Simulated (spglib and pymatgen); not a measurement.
# Ba₂ScCuO₄: one structure

Space group P4/mmm (No. 123); a = 4.177 Å, b = 4.177 Å, c = 8.079 Å, α = 90.00°, β = 90.00°, γ = 90.00°

| atom | site | symmetry | x | y | z |
|---|---|---|---|---|---|
| Ba | 2h | 4mm | 0.5000 | 0.5000 | 0.2320 |
| Sc | 1a | 4/mmm | 0.0000 | 0.0000 | 0.0000 |
| Cu | 1b | 4/mmm | 0.0000 | 0.0000 | 0.5000 |
| O | 2f | mmm. | 0.0000 | 0.5000 | 0.0000 |
| O | 2g | 4mm | 0.0000 | 0.0000 | 0.2753 |

Task: List the spots of the zero-order Laue zone for the beam along [112].

Result: one of each Friedel pair, out to 0.99 1/Å (kinematic intensities, thin crystal, no double diffraction; above 0.5 % of the strongest):

| hkl | g (1/Å) | d (Å) | I (%) |
|---|---|---|---|
| 1 -1 0 | 0.339 | 2.954 | 100 |
| 2 0 -1 | 0.495 | 2.022 | 2.0 |
| 0 2 -1 | 0.495 | 2.022 | 2.0 |
| 2 -2 0 | 0.677 | 1.477 | 46 |
| 2 2 -2 | 0.721 | 1.387 | 2.0 |
| 3 1 -2 | 0.797 | 1.255 | 6.4 |
| 1 3 -2 | 0.797 | 1.255 | 6.4 |
| 4 0 -2 | 0.989 | 1.011 | 0.9 |
| 0 4 -2 | 0.989 | 1.011 | 0.9 |

Structure: Materials Project mp-1228350, relaxed with DFT. Worked out with spglib and pymatgen to 0.01 Å.
